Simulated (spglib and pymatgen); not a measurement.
Space group Pnma (No. 62); a = 10.7578 Å, b = 8.1565 Å, c = 7.2563 Å, α = 90.00°, β = 90.00°, γ = 90.00°

```csv
atom,site,symmetry,x,y,z
Sc,8d,1,0.4287,0.0535,0.3096
Sc,4c,.m.,0.2220,0.7500,0.1652
Sc,4c,.m.,0.0041,0.7500,0.4705
Sc,4c,.m.,0.2063,0.2500,0.1512
As,4c,.m.,0.0188,0.2500,0.9160
As,8d,1,0.1726,0.0094,0.4369
```

List the spots of the zero-order Laue zone for the beam along [111].

one of each Friedel pair, out to 0.57 1/Å (kinematic intensities, thin crystal, no double diffraction; above 0.5 % of the strongest):

```csv
hkl,g (1/Å),d (Å),I (%)
2 -1 -1,0.262,3.818,1.2
1 -2 1,0.296,3.376,6.9
2 -2 0,0.308,3.250,4.6
2 0 -2,0.332,3.008,2.6
0 2 -2,0.369,2.711,0.8
3 -2 -1,0.396,2.525,100
3 -1 -2,0.411,2.434,4.3
2 -3 1,0.435,2.301,22
1 -3 2,0.469,2.133,17
2 1 -3,0.470,2.129,37
1 2 -3,0.490,2.043,1.1
3 0 -3,0.499,2.005,4.7
4 -2 -2,0.524,1.909,11
4 -3 -1,0.541,1.849,2.2
0 3 -3,0.553,1.807,7.1
4 -1 -3,0.569,1.756,11
```

The structure is the DFT-relaxed one (GGA, GGA+U or r2SCAN) of Materials Project entry mp-505002. Worked out with spglib and pymatgen to 0.01 Å.
